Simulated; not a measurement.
Worked example: self-consistent single point of a (001) slab of TiN (cut from a parent of space group no. 225; 8 atoms in the cell) in the unnamed code.

Method: PBEsol, default PAW files made with PBE (plane waves; the unnamed code).

The change in words: vacuum of 10 angstrom (first run: 14 Å). Reference geometry:
```
CELL_PARAMETERS angstrom
      3.01312     0.00000     0.00000
     -3.01312     3.01312     0.00000
      0.00000     0.00000    20.39181
ATOMIC_POSITIONS crystal
  N  0.00000 0.50000 0.44776
  N  0.00000 0.00000 0.34327
  N  0.00000 0.50000 0.65673
  N  0.00000 0.00000 0.55224
  Ti 0.00000 0.00000 0.44776
  Ti 0.00000 0.50000 0.34327
  Ti 0.00000 0.00000 0.65673
  Ti 0.00000 0.50000 0.55224
```

Reference input (self-consistent single point, DFT, PBEsol, plane waves, default PAW files made with PBE): basis.ecutwfc = 30.9 Ry; kpoints.mp_grid.grid = 12 12 1; hamiltonian.xc = pbesol; hamiltonian.pseudopotentials = {kind: paw} (the program's default PAW files); scf.occupations.method = fermi_dirac; scf.occupations.width = 0.0073 Ry. This run's input differs from it in these lines:

Input for the unnamed code:
```diff
@@ -4,12 +4,12 @@
     - [-3.013123, 3.013123, 0.000000]
-    - [0.000000, 0.000000, 20.391813]
+    - [0.000000, 0.000000, 16.391814]
   atoms:
-    - { symbol: N, position: [1.000000, 0.500000, 0.447758] }
-    - { symbol: N, position: [0.000000, 0.000000, 0.343275] }
-    - { symbol: N, position: [1.000000, 0.500000, 0.656725] }
-    - { symbol: N, position: [0.000000, 0.000000, 0.552242] }
-    - { symbol: Ti, position: [0.000000, 0.000000, 0.447758] }
-    - { symbol: Ti, position: [1.000000, 0.500000, 0.343275] }
-    - { symbol: Ti, position: [0.000000, 0.000000, 0.656725] }
-    - { symbol: Ti, position: [1.000000, 0.500000, 0.552242] }
+    - { symbol: N, position: [1.000000, 0.500000, 0.435010] }
+    - { symbol: N, position: [0.000000, 0.000000, 0.305030] }
+    - { symbol: N, position: [1.000000, 0.500000, 0.694970] }
+    - { symbol: N, position: [0.000000, 0.000000, 0.564990] }
+    - { symbol: Ti, position: [0.000000, 0.000000, 0.435010] }
+    - { symbol: Ti, position: [1.000000, 0.500000, 0.305030] }
+    - { symbol: Ti, position: [0.000000, 0.000000, 0.694970] }
+    - { symbol: Ti, position: [1.000000, 0.500000, 0.564990] }
 basis:
```

Log, with long lists cut:

```
SCF iter   1: F=—  HF=-11422.676169 eV  |F-HF|=—  |Δ(HF+E_count)|=         —  Δρ=1.17e-2  dr2=4.00e-1  ethr=1.77e-3  ⟨swp⟩=6.1  Hψ=4963  notcnv=0
all-band conjugate gradients solve this SCF's bands
preconditioner: auto → LDOS
SCF iter   2: F=—  HF=-11422.648986 eV  |F-HF|=—  |Δ(HF+E_count)|=   2.72e-2  Δρ=7.66e-3  dr2=7.59e-2  ethr=5.89e-4  ⟨swp⟩=2.0  Hψ=2128  notcnv=0
   [... lines left out ...]
SCF iter   5: F=—  HF=-11422.632110 eV  |F-HF|=—  |Δ(HF+E_count)|=   1.47e-5  Δρ=7.90e-5  dr2=4.03e-5  ethr=4.33e-7  ⟨swp⟩=2.3  Hψ=1630  notcnv=0
SCF iter   6: F=—  HF=-11422.632153 eV  |F-HF|=—  |Δ(HF+E_count)|=   4.26e-5  Δρ=5.44e-5  dr2=6.64e-6  ethr=5.93e-8  ⟨swp⟩=2.4  Hψ=1672  notcnv=0
SCF iter   7: F=—  HF=-11422.632152 eV  |F-HF|=—  |Δ(HF+E_count)|=   4.29e-7  Δρ=2.19e-5  dr2=8.75e-7  ethr=9.77e-9  ⟨swp⟩=2.2  Hψ=1672  notcnv=0
SCF iter   8: F=-11422.632152 eV  HF=-11422.632152 eV  |F-HF|=1.88e-8  |Δ(HF+E_count)|=   8.95e-8  Δρ=3.88e-6  dr2=3.69e-8  ethr=1.47e-10  ⟨swp⟩=7.5  Hψ=5810  notcnv=0
SCF 1 converged in 8 iterations: F = -11422.632152 eV  dr2 = 3.69e-8
Free energy (F): -11422.632152 eV
Internal energy: -11422.469422 eV  (E = F + TS)
E sigma→0 (E₀):  -11422.550787 eV
Entropy (-TS):   -0.162731 eV (-20.341 meV/atom)
Fermi energy:    7.423579 eV
--- Forces (eV/Å), atoms counted from 1 ---
  atom   1  N      0.00000000     0.00000000    -0.74124663
  atom   2  N      0.00000000    -0.00000000    -0.84644834
  atom   3  N      0.00000000    -0.00000000     0.84644834
  atom   4  N      0.00000000     0.00000000     0.74124663
  atom   5  Ti     0.00000000     0.00000000    -0.09238719
  atom   6  Ti     0.00000000     0.00000000     2.17057400
  atom   7  Ti     0.00000000     0.00000000    -2.17057400
  atom   8  Ti     0.00000000     0.00000000     0.09238719
--- Stress (GPa, compression-positive) ---
      -11.322699       0.000000       0.000000
        0.000000     -11.322699       0.000000
        0.000000       0.000000      -7.215510
  P = ⅓ Tr σ = -9.9536 GPa (-99.536 kbar)
  The stress holds the Pulay correction. Without it, at fixed plane waves, as pw.x and ABINIT print it: P = -10.2074 GPa
```

The run converged in 8 iterations. Against the reference run the free energy is nearly the same (within 1 meV/atom) and the largest force goes from 2.181 to 2.171 eV/Å.

The starting cell has typed, rounded lattice constants, without a prior relaxation at this level. The slab is cut from that crystal, and its faces are unrelaxed. Its lattice was rescaled by up to half a per cent. Spin polarisation is off, so a magnetic state, if there is one, cannot be reached. Forces in this geometry exceed 1 eV/Å.
